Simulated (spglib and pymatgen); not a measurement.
# DyFeGe$_{2}$: a form to analyse

```yaml
crystal:
  lattice:
    - [2.08149, -8.14368, 0.00000]
    - [2.08149, 8.14368, 0.00000]
    - [0.00000, 0.00000, 4.32332]
  atoms:
    - { symbol: Dy, position: [0.89397, 0.10603, 0.25000] }
    - { symbol: Dy, position: [0.10603, 0.89397, 0.75000] }
    - { symbol: Fe, position: [0.68453, 0.31547, 0.25000] }
    - { symbol: Fe, position: [0.31547, 0.68453, 0.75000] }
    - { symbol: Ge, position: [0.54380, 0.45620, 0.25000] }
    - { symbol: Ge, position: [0.45620, 0.54380, 0.75000] }
    - { symbol: Ge, position: [0.25268, 0.74732, 0.25000] }
    - { symbol: Ge, position: [0.74732, 0.25268, 0.75000] }
```

Convert this structure to an XYZ file.


```xyz
8
Lattice="2.0815 -8.1437 0.0000 2.0815 8.1437 0.0000 0.0000 0.0000 4.3233" Properties=species:S:1:pos:R:3 pbc="T T T"
Dy     2.0815    -6.4167     1.0808
Dy     2.0815     6.4167     3.2425
Fe     2.0815    -3.0055     1.0808
Fe     2.0815     3.0055     3.2425
Ge     2.0815    -0.7134     1.0808
Ge     2.0815     0.7134     3.2425
Ge     2.0815     4.0282     1.0808
Ge     2.0815    -4.0282     3.2425
```

Structure: Materials Project mp-1080645, relaxed with DFT. By spglib and pymatgen, symprec 0.01 Å.
